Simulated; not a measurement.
Isomers of C3H4O. Isolated molecules, 0 K electronic values unless said otherwise. One relaxed conformer stands for each flexible species; it need not be the lowest. Strings in code marks are SMILES.

Quantity: electronic energy of isomers of C3H4O relative to `C=CC=O` (C–C–C–O torsion 180°), in eV. The restricted reference of `C=CC=O` and `CC1=CO1` is unstable towards unrestricted orbitals.

Case: `CC1=CO1`. Geometry of `CC1=CO1` (neutral, multiplicity 1, Å):

```xyz
8

C     -1.1217     0.0100    -0.0252
C      0.3352     0.0235     0.0127
C      1.5501    -0.3150    -0.0318
O      1.2690     1.1211     0.2744
H     -1.4723     0.7109    -0.7847
H     -1.5137     0.3353     0.9400
H     -1.4907    -0.9879    -0.2513
H      2.4568    -0.8723    -0.1317
```

Problem. What is the computed electronic energy of isomers of C3H4O relative to `C=CC=O` (C–C–C–O torsion 180°) (frozen-core MP2/cc-pVQZ // M06-2X/def2-TZVP)?

Solution. 2.92 eV.
